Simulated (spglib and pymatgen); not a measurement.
**LaCuO₃ in R-3c**

Space group R-3c, hexagonal axes (No. 167); a = b = 5.4913 Å, c = 13.1535 Å, α = β = 90.00°, γ = 120.00°

```json
[
 {"atom": "La", "site": "6a", "symmetry": "32", "x": "0.0000", "y": "0.0000", "z": "0.2500"},
 {"atom": "Cu", "site": "6b", "symmetry": "-3.", "x": "0.0000", "y": "0.0000", "z": "0.0000"},
 {"atom": "O", "site": "18e", "symmetry": ".2", "x": "0.4497", "y": "0.4497", "z": "0.2500"}
]
```

Q: How many optical modes are there at Γ, of which symmetry, and which show in IR and Raman spectra?

A: Point group -3m, 10 atoms in the primitive cell, 30 modes. Γ = A1g + 3A2g + 4Eg + 2A1u + 4A2u + 6Eu. Acoustic: A2u + Eu. IR active: 3A2u + 5Eu. Raman active: A1g + 4Eg. Silent: 3A2g + 2A1u. (Labels as in phonopy's character tables, standard setting.)

Q: Which tensor components does the point group allow?

A: 
```
Item                                                                                                  Result
------------------------  ----------------------------------------------------------------------------------
Point group                                                                                              -3m
Centre of inversion                                                                                      yes
Chiral (Sohncke) group                                                                                    no
Spontaneous polarisation                                                                           forbidden
Dielectric tensor                                                      2 independent; non-zero ε11, ε22, ε33
Piezoelectric tensor                                                                                all zero
Elastic tensor            6 independent; non-zero C11, C12, C13, C14, C22, C23, C24, C33, C44, C55, C56, C66
```

(Cartesian frame: a along x, b in the xy plane; Voigt indices.)

Structure: Materials Project mp-3474, relaxed with DFT. By spglib and pymatgen, symprec 0.01 Å.
